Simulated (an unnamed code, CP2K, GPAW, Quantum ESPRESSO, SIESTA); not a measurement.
**One structure in several programs: Nb2CS (P1, 8 atoms in the cell)**

Self-consistent single point.

```xyz
8
Lattice="3.3436 0.0000 0.0000 -1.6718 2.8956 0.0000 0.0000 0.0000 11.5809" Properties=species:S:1:pos:R:3 pbc="T T T"
Nb     1.6247     0.9839    10.5464
Nb    -0.0434     1.9705     1.1146
Nb     0.0078     1.9126     4.7067
Nb     1.6456     0.9552     6.9037
C      0.0022     0.0486    -0.0726
C      0.0850    -0.0306     5.7653
S      0.0341     1.9172     8.6543
S      1.6593     0.9296     2.9148
```

Shared settings, as the unnamed code writes them: kpoints.mp_grid.grid = 5 5 2; scf.occupations.method = fermi_dirac; scf.occupations.width = 0.0037 Ry. Potentials and cutoffs stand in the table.

| code | model | pressure (GPa) | largest force (eV/Å) | cutoff |
|---|---|---|---|---|
| unnamed code | PBEsol, PAW files made with PBE | -7.50 | 1.533 | 30.9 Ry |
| CP2K | PBEsol, GPW, DZVP-MOLOPT-SR-GTH basis, GTH-PBE potentials (GTH_POTENTIALS) | -7.08 | 1.547 | grid 500 Ry |
| Quantum ESPRESSO | PBEsol, SSSP 1.1.2 precision (PBE) pseudopotentials | -7.25 | 1.542 | 60 Ry |
| GPAW | PBEsol, GPAW PAW datasets PBEsol (made by gpaw-setup) | – | 1.521 | 900 eV |
| SIESTA | GGA PBEsol, numerical atomic orbitals DZP, PseudoDojo PBEsol standard norm-conserving potentials (rewritten from UPF to PSML) | -6.26 | 1.641 | grid 400 Ry |

Size of the force on each atom (eV/Å): Sizes of forces hide their directions.

```json
[
 {"code": "unnamed code", "Nb1": "1.344", "Nb2": "0.590", "Nb3": "0.701", "Nb4": "0.985", "C5": "1.307", "C6": "1.533", "S7": "0.402", "S8": "0.508"},
 {"code": "CP2K", "Nb1": "1.349", "Nb2": "0.591", "Nb3": "0.707", "Nb4": "0.992", "C5": "1.320", "C6": "1.547", "S7": "0.403", "S8": "0.514"},
 {"code": "Quantum ESPRESSO", "Nb1": "1.367", "Nb2": "0.602", "Nb3": "0.711", "Nb4": "0.989", "C5": "1.315", "C6": "1.542", "S7": "0.403", "S8": "0.510"},
 {"code": "GPAW", "Nb1": "1.283", "Nb2": "0.557", "Nb3": "0.682", "Nb4": "0.981", "C5": "1.295", "C6": "1.521", "S7": "0.399", "S8": "0.506"},
 {"code": "SIESTA", "Nb1": "1.641", "Nb2": "0.795", "Nb3": "0.830", "Nb4": "1.032", "C5": "1.350", "C6": "1.575", "S7": "0.417", "S8": "0.539"}
]
```

A dash marks a value that a program does not give, or that is left out as unsure.

On the unnamed code's run: spin polarisation is off.

The spread over the programs that give each value: pressure within 1.24 GPa; largest force within 0.120 eV/Å.

CP2K and SIESTA use small atom-centred bases, whose incompleteness enters pressures, forces and empty levels differently from a plane-wave cutoff. The unnamed code's pressure is given at a fixed set of plane waves, as the other plane-wave codes print theirs; with its correction for the finite basis it is -7.43 GPa. The pressure of GPAW is left out: its cutoff lies under the one at which its stress was checked. In the pressure, SIESTA (by 1.11) lies more than 1 GPa from the median of the plane-wave programs. In the force vectors, SIESTA (by 0.316) lies more than 0.08 eV/Å from the median of the plane-wave programs.

The shared mesh is coarse (it stands for a supercell whose shortest vector is 17 Å), so the values are not converged in it.

The starting cell comes from a database of computed structures (which also holds hypothetical and non-ambient phases and stackings), without a prior relaxation at this level. Its atoms were displaced at random from the sites of space group no. 194.

Keys are those of the unnamed code.
